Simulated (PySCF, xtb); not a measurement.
FSi, SMILES F[Si] (connectivity only; charge and spin as stated), neutral, multiplicity 2.

Harmonic wavenumbers (cm⁻¹) from GFN2-xTB run with xtb at its own minimum, in rising order: 615.

Question: What does PBE0-D3(BJ)/def2-TZVPD run with PySCF give at its own minimum? (Estimate from the structure and the level; the computed values follow.)

Answer: 847. Paired by order, the mean absolute difference is 232 cm⁻¹ and the zero-point energies are 0.9 and 1.2 kcal/mol.
